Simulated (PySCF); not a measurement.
Precursor series Mo F-CH3. Isolated molecules, 0 K electronic values unless said otherwise. One relaxed conformer stands for each flexible species; it need not be the lowest.

All values below come from PBE-D3(BJ)/def2-TZVP // BP86-D3(BJ)/def2-SVP in PySCF 2.14.0. 

```
species                                    charge on the central atom (Mulliken) (e)  coordination number  HOMO–LUMO gap (eV)
-----------------------------------------  -----------------------------------------  -------------------  ------------------
0 of 6 F replaced by CH3 ([Mo(F)6])                                             1.81                    6                4.33
1 of 6 F replaced by CH3 ([Mo(F)5(CH3)])                                        1.52                    6                   …
2 of 6 F replaced by CH3 ([Mo(F)4(CH3)2])                                       1.33                    …                2.33
3 of 6 F replaced by CH3 ([Mo(F)3(CH3)3])                                       1.23                    …                2.79
4 of 6 F replaced by CH3 ([Mo(F)2(CH3)4])                                       1.07                    6                2.89
5 of 6 F replaced by CH3 ([Mo(F)(CH3)5])                                        0.97                    6                   …
6 of 6 F replaced by CH3                                                        0.88                    …                2.81
```

Task: Fill in the missing entries.

Result: 
- 1 of 6 F replaced by CH3 ([Mo(F)5(CH3)]), HOMO–LUMO gap (eV): 2.52
- 2 of 6 F replaced by CH3 ([Mo(F)4(CH3)2]), coordination number: 6
- 3 of 6 F replaced by CH3 ([Mo(F)3(CH3)3]), coordination number: 6
- 5 of 6 F replaced by CH3 ([Mo(F)(CH3)5]), HOMO–LUMO gap (eV): 2.77
- 6 of 6 F replaced by CH3, coordination number: 6
